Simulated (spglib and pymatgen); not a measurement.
Space group Pnma (No. 62); a = 12.041 Å, b = 9.443 Å, c = 8.268 Å, α = 90.00°, β = 90.00°, γ = 90.00°

| atom | site | symmetry | x | y | z |
|---|---|---|---|---|---|
| Dy | 8d | 1 | 0.4352 | 0.0623 | 0.3106 |
| Dy | 4c | .m. | 0.2264 | 0.7500 | 0.1706 |
| Dy | 4c | .m. | 0.0049 | 0.7500 | 0.4793 |
| Dy | 4c | .m. | 0.2092 | 0.2500 | 0.1593 |
| Bi | 4c | .m. | 0.0275 | 0.2500 | 0.9003 |
| Bi | 8d | 1 | 0.1749 | 0.0079 | 0.4374 |

Q: Decompose the zone-centre vibrations into irreducible representations and say which are IR or Raman active.

A: Point group mmm, 32 atoms in the primitive cell, 96 modes. Γ = 14Ag + 10B1g + 14B2g + 10B3g + 10Au + 14B1u + 10B2u + 14B3u. Acoustic: B1u + B2u + B3u. IR active: 13B1u + 9B2u + 13B3u. Raman active: 14Ag + 10B1g + 14B2g + 10B3g. Silent: 10Au. (Labels as in phonopy's character tables, standard setting.)

Coordinates from mp-1198474 of the Materials Project (computed, not measured). (spglib and pymatgen; tolerance 0.01 Å.)
